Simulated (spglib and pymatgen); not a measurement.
VCo₃: a form to analyse

An unreduced description of a crystal follows.

```
CELL_PARAMETERS angstrom
     -2.46211     4.26450   -12.01150
      2.46211     4.26450    12.01150
      0.00000     0.00000   -12.01150
ATOMIC_POSITIONS crystal
  Co 0.05831 0.28207 0.85383
  Co 0.57229 0.76809 0.82587
  Co 0.90145 0.10977 0.00593
  Co 0.73527 0.94359 0.17085
  Co 0.07695 0.27275 0.32587
  Co 0.39999 0.61123 0.00885
  Co 0.23381 0.94359 0.00739
  Co 0.23381 0.44505 0.50885
  Co 0.57229 0.28207 0.33985
  Co 0.90145 0.10977 0.67085
  Co 0.73527 0.94359 0.50593
  Co 0.39999 0.61123 0.67377
  Co 0.23381 0.44505 0.17377
  Co 0.56297 0.27275 0.83985
  Co 0.56297 0.78673 0.35383
  Co 0.90145 0.61123 0.50739
  Co 0.90145 0.61123 0.17231
  Co 0.23381 0.94359 0.67231
  V  0.73429 0.44408 0.00087
  V  0.06763 0.77741 0.33985
  V  0.40096 0.11074 0.17883
  V  0.40096 0.11074 0.50087
  V  0.73429 0.44408 0.67883
  V  0.06763 0.77741 0.83985
```

What is the symmetry of this crystal? Give space group, standard cell and sites.

Hexagonal, point group 6/mmm, Pearson symbol hP24; the primitive cell holds 24 atoms. Sites, in one of the equivalent choices of origin:

Space group P6₃/mmc (No. 194); a = 4.9242 Å, b = 4.9242 Å, c = 12.0115 Å, α = 90.00°, β = 90.00°, γ = 120.00°

| atom | site | symmetry | x | y | z |
|---|---|---|---|---|---|
| V | 2b | -6m2 | 0.0000 | 0.0000 | 0.2500 |
| V | 4f | 3m. | 0.3333 | 0.6667 | 0.0890 |
| Co | 6h | mm2 | 0.5047 | 0.0093 | 0.2500 |
| Co | 12k | .m. | 0.3324 | 0.1662 | 0.0825 |

Structure: Materials Project mp-542614, relaxed with DFT. By spglib and pymatgen, symprec 0.01 Å.
